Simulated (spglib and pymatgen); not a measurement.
Space group P-42c (No. 112); a = b = 5.7848 Å, c = 10.6288 Å, α = β = γ = 90.00°

```json
[
 {"atom": "Ga", "site": "2d", "symmetry": "222.", "x": "0.0000", "y": "0.5000", "z": "0.2500"},
 {"atom": "Cu", "site": "2e", "symmetry": "-4..", "x": "0.0000", "y": "0.0000", "z": "0.0000"},
 {"atom": "Br", "site": "8n", "symmetry": "1", "x": "0.2387", "y": "0.2646", "z": "0.1240"}
]
```

**Question.** Which lines does a powder of this crystal give with Cu Kα radiation (λ = 1.54184 Å)?

**Answer.** Simulated powder pattern, Cu Kα, λ = 1.54184 Å (kinematic, ideal powder, no thermal factors, no anomalous dispersion; the 30 strongest lines at most, above 1 %, up to 2θ = 90°):

```
2θ (°)  d (Å)  I/Imax (%)          hkl
------  -----  ----------  -----------
15.32   5.785         6.9        (100)
17.45   5.081          20        (101)
22.72   3.914         6.1        (102)
27.52   3.241         100        (112)
29.57   3.021         1.9        (103)
30.92   2.892         9.5        (200)
33.73   2.657         3.9        (004)
34.67   2.587         2.3        (210)
35.72   2.514         3.5        (211)
37.24   2.415         1.8        (104)
38.71   2.326         3.0        (212)
43.31   2.089         4.5        (213)
44.29   2.045          22        (220)
46.40   1.957          40        (204)
52.94   1.730          30        (312)
54.15   1.694         2.5  (303)+(106)
55.99   1.642         2.1        (215)
56.62   1.626          13        (116)
56.80   1.621         3.1        (224)
58.15   1.586         3.3        (321)
64.43   1.446         6.9        (400)
67.32   1.391         1.6        (411)
70.94   1.329         2.8        (008)
71.42   1.321         5.7        (332)
73.17   1.294         1.3        (420)
74.57   1.273          11        (316)
83.03   1.163          13        (424)
87.57   1.114         6.2        (228)
88.03   1.110         6.5        (512)
89.01   1.100         1.5  (433)+(416)
```

The structure is the DFT-relaxed one (GGA, GGA+U or r2SCAN) of Materials Project entry mp-1212660. (spglib and pymatgen; tolerance 0.01 Å.)
